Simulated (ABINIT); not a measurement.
## Input and output of a self-consistent single point for SrCa3 (P1, 4 atoms in the cell) (ABINIT)

Method: LDA (PW92), norm-conserving pseudopotentials (PseudoDojo nc-sr-04 LDA standard) (plane waves; ABINIT 10.0.3).

The input file:

```
# SrCa3, PseudoDojo nc-sr-04 LDA standard
pp_dirpath "./"
pseudos "Sr.upf, Ca.upf"
acell 3*1.0 Angstrom
rprim
         0.0000000000    4.5178750000    4.5178750000
         4.5178750000    0.0000000000    4.5178750000
         4.5178750000    4.5178750000    0.0000000000
natom 4
ntypat 2
znucl 38 20
typat 1 2 2 2
xred
         0.0050160000    0.9974840000    0.9952500000
         0.2397040000    0.2579200000    0.2491480000
         0.7512530000    0.7433980000    0.7515140000
         0.5040270000    0.5011980000    0.5040880000
ecut 36
occopt 7
tsmear 0.00734986
nband 27
kptopt 1
ngkpt 3 3 3
nshiftk 1
shiftk 0 0 0
nstep 100
tolvrs 1.0e-10
prtwf 0
prtden 0
prtvol 1
```

Log, with long lists cut:

```
 Symmetries : space group P1 (#  1); Bravais aP (primitive triclinic)

 -outvars: echo values of preprocessed input variables --------
            acell      1.8897261329E+00  1.8897261329E+00  1.8897261329E+00 Bohr
             ecut      3.60000000E+01 Hartree
              ixc       -1012
         kptrlatt        3    0    0      0    3    0      0    0    3
          kptrlen      3.62217419E+01
            natom           4
            nband          27
            ngfft          72      72      72
             nkpt          14
            nstep         100
             nsym           1
           ntypat           2
           occopt           7
            rprim      0.0000000000E+00  4.5178750000E+00  4.5178750000E+00
                       4.5178750000E+00  0.0000000000E+00  4.5178750000E+00
                       4.5178750000E+00  4.5178750000E+00  0.0000000000E+00
          spgroup           1
           tolvrs      1.00000000E-10
           tsmear      7.34986000E-03 Hartree
            typat      1  2  2  2
             xred      5.0160000000E-03  9.9748400000E-01  9.9525000000E-01
                       2.3970400000E-01  2.5792000000E-01  2.4914800000E-01
                       7.5125300000E-01  7.4339800000E-01  7.5151400000E-01
                       5.0402700000E-01  5.0119800000E-01  5.0408800000E-01
            znucl       38.00000   20.00000

== DATASET  1 ==================================================================

 Real(R)+Recip(G) space primitive vectors, cartesian coordinates (Bohr,Bohr^-1):
 R(1)=  0.0000000  8.5375465  8.5375465  G(1)= -0.0585648  0.0585648  0.0585648
 R(2)=  8.5375465  0.0000000  8.5375465  G(2)=  0.0585648 -0.0585648  0.0585648
 R(3)=  8.5375465  8.5375465  0.0000000  G(3)=  0.0585648  0.0585648 -0.0585648
 Unit cell volume ucvol=  1.2445984E+03 bohr^3
 Angles (23,13,12)=  6.00000000E+01  6.00000000E+01  6.00000000E+01 degrees

 getcut: wavevector=  0.0000  0.0000  0.0000  ngfft=  72  72  72
         ecut(hartree)=     36.000   => boxcut(ratio)=   2.20784

12 -1012 2 -1 1812                            pspcod,pspxc,lmax,lloc,mmax
     nproj     2     2     2

12 -1012 2 -1 1724                            pspcod,pspxc,lmax,lloc,mmax
     nproj     2     2     2

   1.99049477E+03                                ecore*ucvol(ha*bohr**3)

_setup2: Arith. and geom. avg. npw (full set) are   12839.593   12839.584

--- !BeginCycle
solver: {iscf: 7, nstep: 100, nline: 4, wfoptalg: 0, }
tolerances: {tolvrs: 1.00E-10, }
...

     iter   Etot(hartree)      deltaE(h)  residm     vres2
 ETOT  1  -150.21816663250    -1.502E+02 4.209E-02 9.104E+00
 ETOT  2  -150.28076092195    -6.259E-02 4.229E-03 1.484E+01
 ETOT  3  -150.28125682513    -4.959E-04 4.193E-03 6.487E+00
 ETOT  4  -150.28154003112    -2.832E-04 3.342E-03 7.439E-02
 ETOT  5  -150.28155246172    -1.243E-05 1.788E-03 5.249E-03
 ETOT  6  -150.28155437570    -1.914E-06 3.374E-04 8.199E-04
   [... 4 lines left out ...]
 ETOT 11  -150.28155472376    -7.804E-10 1.131E-04 1.962E-08
 ETOT 12  -150.28155472395    -1.838E-10 1.518E-04 3.372E-08
 ETOT 13  -150.28155472400    -5.107E-11 1.030E-04 5.918E-10
 ETOT 14  -150.28155472401    -7.958E-12 1.303E-04 1.212E-09
 ETOT 15  -150.28155472401    -1.677E-12 8.426E-05 6.154E-12

 At SCF step   15       vres2   =  6.15E-12 < tolvrs=  1.00E-10 =>converged.

 Cartesian components of stress tensor (hartree/bohr^3)
  sigma(1 1)=  6.72421009E-05  sigma(3 2)=  6.17477141E-07
  sigma(2 2)=  6.75029298E-05  sigma(3 1)= -9.63200783E-07
  sigma(3 3)=  6.75638937E-05  sigma(2 1)=  3.39047967E-07

 ----iterations are completed or convergence reached----

 reduced coordinates (array xred) for    4 atoms
       0.005016000000      0.997484000000      0.995250000000
       0.239704000000      0.257920000000      0.249148000000
       0.751253000000      0.743398000000      0.751514000000
       0.504027000000      0.501198000000      0.504088000000
 cartesian forces (eV/Angstrom) at end:
    1      0.06333938367776    -0.03476553278599    -0.04679405008615
    2     -0.05308258548234     0.09023957443279     0.04218797423569
    3      0.01355408704236     0.02118008883082     0.06155307380609
    4     -0.02381088523778    -0.07665413047762    -0.05694699795564
 frms,max,avg= 5.3430511E-02 9.0239574E-02  -3.163E-07  1.522E-07 -6.589E-09 e/A
 length scales=  1.889726132886  1.889726132886  1.889726132886 bohr
              =  1.000000000000  1.000000000000  1.000000000000 angstroms
 Fermi (or HOMO) energy (hartree) =   0.13549   Average Vxc (hartree)=  -0.28918
 Eigenvalues (hartree) for nkpt=  14  k points:
 kpt#   1, nband= 27, wtk=  0.03704, kpt=  0.0000  0.0000  0.0000 (reduced coord)
  -1.40336   -1.40285   -1.40278   -1.19678   -0.71378   -0.71371   -0.71362   -0.71296
  -0.71293   -0.71293   -0.71178   -0.71160   -0.71150   -0.53608   -0.53606   -0.53605
  -0.00897    0.13460    0.13466    0.14245    0.14250    0.14257    0.15104    0.15116
   0.15144    0.21278    0.21289
      occupation numbers for kpt#   1
   2.00000    2.00000    2.00000    2.00000    2.00000    2.00000    2.00000    2.00000
   2.00000    2.00000    2.00000    2.00000    2.00000    2.00000    2.00000    2.00000
   2.00000    1.13494    1.12678    0.18030    0.17741    0.17279    0.00276    0.00256
   0.00215    0.00000    0.00000
 prteigrs : prtvol=0 or 1, do not print more k-points.

--- !EnergyTerms
comment             : Components of total free energy in Hartree
kinetic             :  4.85171537523903E+01
hartree             :  3.72093235816602E+01
xc                  : -2.98635683463275E+01
Ewald energy        : -8.52317259569994E+01
psp_core            :  1.59930688332701E+00
local_psp           : -1.37184131953782E+02
non_local_psp       :  1.46793386008851E+01
internal            : -1.50274303438846E+02
'-kT*entropy'       : -7.25128516117851E-03
total_energy        : -1.50281554724007E+02
total_energy_eV     : -4.08936907267255E+03
band_energy         : -2.61605077403926E+01
...

-Cartesian components of stress tensor (GPa)         [Pressure= -1.9840E+00 GPa]
- sigma(1 1)=  1.97833058E+00  sigma(3 2)=  1.81668016E-02
- sigma(2 2)=  1.98600443E+00  sigma(3 1)= -2.83383406E-02
- sigma(3 3)=  1.98779805E+00  sigma(2 1)=  9.97513389E-03

 Calculation completed.
```

The run converged in 15 iterations.

The starting cell comes from a database of computed structures (which also holds hypothetical and non-ambient phases and stackings), without a prior relaxation at this level. Its atoms were displaced at random from the sites of space group no. 225.

Cost on one core of a shared machine: roughly 4 min.
